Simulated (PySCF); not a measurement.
Gas-phase reaction: 2 GaH2Cl + 2 H = Ga2H6 + Cl2

Computed with PySCF and rigid-rotor harmonic-oscillator thermochemistry at 1 bar. † marks an energy on the PBE0/def2-TZVP geometry and frequencies. MP2 freezes the core. Open shells (unrestricted): H (multiplicity 2); the rest are closed-shell singlets. Ga: all electrons, no relativistic terms. GaH2Cl, Ga2H6: computed as isolated molecules; such fragments, hydroxides, amides, oligomers or adducts are transient or little studied in the gas. MP2 isn't extrapolated to the basis-set limit.

MP2/def2-TZVPP† gives ΔH°(298 K) = -85 kJ.

Q: What do MP2/def2-SVP†, ωB97M-V/def2-TZVP†, PBE/def2-TZVP† give?

A: MP2/def2-SVP†: -34 kJ; ωB97M-V/def2-TZVP†: -123 kJ; PBE/def2-TZVP†: -130 kJ. For scale, ΔH°(298 K) is -85 kJ at this level, -123 kJ at ωB97M-V/def2-TZVP†, and runs from -210 to 71 kJ over the 19 levels computed.
